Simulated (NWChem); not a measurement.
A series in which one site is exchanged, each optimised at PBE0/def2-SVP with NWChem, gas phase unless a solvent is named. This build's default masses of Se (78.918 u) and Br (79.917 u) are each other's, which moves their modes by up to 0.6 %. Some are not confirmed as minima by frequencies. def2 effective core potentials on I; no spin-orbit coupling.

A: BrC(I)=C (C₂H₂BrI; site = I)
B: C=C(Br)Br (C$_{2}$H$_{2}$Br$_{2}$; site = Br)
C: C=CBr (C$_{2}$H$_{3}$Br; site = H)
D: C=C(Cl)Br (C₂H₂BrCl; site = Cl)

Values for A:

```
Item                                                   Value
-----------------------------------------------------  -----
dipole (D), PBE0/def2-SVP                               1.12
orbital gap (eV), PBE0/def2-SVP                         5.85
vertical ionisation energy, ΔSCF, B3LYP/def2-SVP (eV)   9.09
static polarisability, B3LYP/def2-SVPD (bohr³)          82.9
lowest singlet excitation, B3LYP/def2-SVPD, TDA (eV)    4.18
```

Problem. How do these values change for the other members?

Solution. 
| change from A | B | C | D |
|---|---|---|---|
| dipole (D), PBE0/def2-SVP | +0.07 | +0.22 | +0.09 |
| orbital gap (eV), PBE0/def2-SVP | +0.97 | +1.31 | +1.10 |
| vertical ionisation energy, ΔSCF, B3LYP/def2-SVP (eV) | +0.27 | +0.55 | +0.40 |
| static polarisability, B3LYP/def2-SVPD (bohr³) | -13.5 | -34.5 | -21.1 |
| lowest singlet excitation, B3LYP/def2-SVPD, TDA (eV) | +0.77 | +1.63 | +1.10 |
